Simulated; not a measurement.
Breaking a bond: GaBe (anion, charge -1), lowest triplet found (which spin is the ground state isn't settled by this scan).

- MRCISD+Q = FIC MRCISD+Q on CASSCF(6,8)/aug-cc-pVDZ, cores with 3d frozen
- CASSCF(6,8)/aug-cc-pVDZ
- NEVPT2 = SC NEVPT2 on CASSCF(6,8)/aug-cc-pVDZ, cores with 3d frozen
- UMP2 = MP2 on UHF/aug-cc-pVDZ, cores with 3d frozen run with an electronic-structure code

Energies are in kJ/mol, each relative to the lowest point of its own curve between 1.88 and 2.76 Å, where full CI is lowest.

```json
[
 {"R / Å": "1.57", "MRCISD+Q": "379.0", "CASSCF(6,8)": "378.0", "NEVPT2": "380.0", "UMP2": "365.5"},
 {"R / Å": "1.71", "MRCISD+Q": "206.4", "CASSCF(6,8)": "205.7", "NEVPT2": "207.3", "UMP2": "194.7"},
 {"R / Å": "1.82", "MRCISD+Q": "119.9", "CASSCF(6,8)": "119.5", "NEVPT2": "120.7", "UMP2": "110.5"},
 {"R / Å": "1.88", "MRCISD+Q": "86.1", "CASSCF(6,8)": "85.8", "NEVPT2": "86.8", "UMP2": "78.0"},
 {"R / Å": "1.97", "MRCISD+Q": "49.0", "CASSCF(6,8)": "48.9", "NEVPT2": "49.6", "UMP2": "42.9"},
 {"R / Å": "2.07", "MRCISD+Q": "22.7", "CASSCF(6,8)": "22.7", "NEVPT2": "23.1", "UMP2": "18.7"},
 {"R / Å": "2.14", "MRCISD+Q": "11.3", "CASSCF(6,8)": "11.4", "NEVPT2": "11.7", "UMP2": "8.6"},
 {"R / Å": "2.21", "MRCISD+Q": "4.4", "CASSCF(6,8)": "4.5", "NEVPT2": "4.6", "UMP2": "2.7"},
 {"R / Å": "2.25", "MRCISD+Q": "2.0", "CASSCF(6,8)": "2.1", "NEVPT2": "2.1", "UMP2": "0.9"},
 {"R / Å": "2.34", "MRCISD+Q": "0.0", "CASSCF(6,8)": "0.0", "NEVPT2": "0.0", "UMP2": "0.0"},
 {"R / Å": "2.48", "MRCISD+Q": "3.4", "CASSCF(6,8)": "3.1", "NEVPT2": "3.2", "UMP2": "4.5"},
 {"R / Å": "2.61", "MRCISD+Q": "10.7", "CASSCF(6,8)": "—", "NEVPT2": "—", "UMP2": "12.3"},
 {"R / Å": "2.76", "MRCISD+Q": "27.1", "CASSCF(6,8)": "—", "NEVPT2": "—", "UMP2": "15.5"},
 {"R / Å": "2.93", "MRCISD+Q": "35.0", "CASSCF(6,8)": "—", "NEVPT2": "—", "UMP2": "23.8"}
]
```

At the longest distance, 2.93 Å, MRCISD+Q lies highest above its minimum (35.0 kJ/mol) and UMP2 lowest (23.8 kJ/mol).

A dash means that the run gave no value there, or that the column was ended at a point which the program doubted or which failed a test of continuity chosen for this set; such a test can also cut sound points.

The scan ran from 1.57 to 7.41 Å; beyond the distances shown full CI changes its symmetry label. The natural occupations jump between 2.61 and 2.76 Å in the active space behind MRCISD+Q, CASSCF(6,8), NEVPT2. Where the anion isn't bound against loss of the electron, the finite basis alone holds it. The unrestricted solution behind UMP2 changes between 2.61 and 2.76 Å, which can leave a kink. The unrestricted determinant behind UMP2 is spin-contaminated at 1.57 to 2.93 Å (<S²> up to 2.8, against 2.00 for a pure triplet).
